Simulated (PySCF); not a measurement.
Gas-phase reaction: 2 SnH2Cl2 + SnH2 → SnCl2 + 2 SnH3Cl

Energies from PySCF (xtb for GFN2), thermal terms from the rigid-rotor harmonic-oscillator model, ideal gas at 1 bar. † marks an energy on the PBE0/def2-TZVP geometry and frequencies; other levels use their own. CCSD(T) freezes the core. All species are closed-shell singlets. Sn: scalar-relativistic def2 core potential, no spin-orbit coupling. SnH2Cl2, SnH2, SnH3Cl: computed as isolated molecules; such fragments, hydroxides, amides, oligomers or adducts are transient or little studied in the gas. CCSD(T) isn't extrapolated to the basis-set limit; its ΔH°(298 K) is -98.4 kJ in def2-SVP and -110.9 kJ in def2-TZVPP. The harmonic model lacks anharmonicity and excited electronic states, which grow with temperature; levels with a mode under 35 cm⁻¹ are left out. Soft modes under 120 cm⁻¹ make the harmonic entropy rough for SnH2Cl2, SnCl2.

```
level                ΔE electronic, kJ  ΔH°(298 K), kJ  ΔS°(298 K), J/K  ΔG°(1600 K), kJ
-------------------  -----------------  --------------  ---------------  ---------------
BLYP/def2-TZVP†                   -134            -129               -1             -123
CCSD(T)/def2-TZVPP†               -116            -111               -1             -105
GFN2-xTB                          -149            -138               -8             -116
PBE0/def2-TZVP                    -124            -119               -1             -113
ωB97X-V/def2-TZVP†                -118            -113               -1             -107
```
ΔH° is lowest at GFN2-xTB and highest at CCSD(T)/def2-TZVPP†. No reference value is set beside these.
